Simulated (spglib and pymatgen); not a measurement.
Total pair distribution g(r) of the ideal crystal, all pairs weighted alike, broadened by a Gaussian of σ = 0.08 Å:

```csv
r (Å),g(r)
2.0,0.00
2.1,0.14
2.2,1.68
2.3,4.13
2.4,2.14
2.5,0.23
2.6,0.04
2.7,0.48
2.8,1.37
2.9,0.81
3.0,0.21
3.1,0.90
3.2,2.36
3.3,2.47
3.4,2.10
3.5,0.82
3.6,0.66
3.7,0.76
3.8,0.45
3.9,1.34
4.0,1.91
4.1,0.66
4.2,0.05
4.3,0.00
4.4,0.07
4.5,0.83
4.6,2.25
4.7,1.91
4.8,0.92
4.9,0.20
5.0,0.31
5.1,0.81
5.2,1.61
5.3,1.17
5.4,0.35
5.5,0.77
5.6,1.53
5.7,0.92
5.8,0.14
5.9,0.04
6.0,0.52
```

Task: Pick the candidate that matches the pair distribution.
A) Sr(GeRu)2, I4/mmm (No. 139), a = b = 4.3217 Å, c = 10.3343 Å, α = β = γ = 90.00°
B) SrGe3Ir, I4mm (No. 107), a = b = 4.4794 Å, c = 10.1083 Å, α = β = γ = 90.00°
C) Sr(GeRh)2, I4/mmm (No. 139), a = b = 4.1984 Å, c = 10.8404 Å, α = β = γ = 90.00°
D) Sr(CoGe)2, I4/mmm (No. 139), a = b = 3.9895 Å, c = 10.9664 Å, α = β = γ = 90.00°

Result: D, Sr(CoGe)2, I4/mmm (No. 139), a = b = 3.9895 Å, c = 10.9664 Å, α = β = γ = 90.00°

Other candidates: Sr(GeRu)2, DFT-relaxed, Materials Project mp-19787; SrGe3Ir, DFT-relaxed, Materials Project mp-1068235; Sr(GeRh)2, DFT-relaxed, Materials Project mp-10697.

Structure: Materials Project mp-7361, relaxed with DFT. By spglib and pymatgen, symprec 0.01 Å.
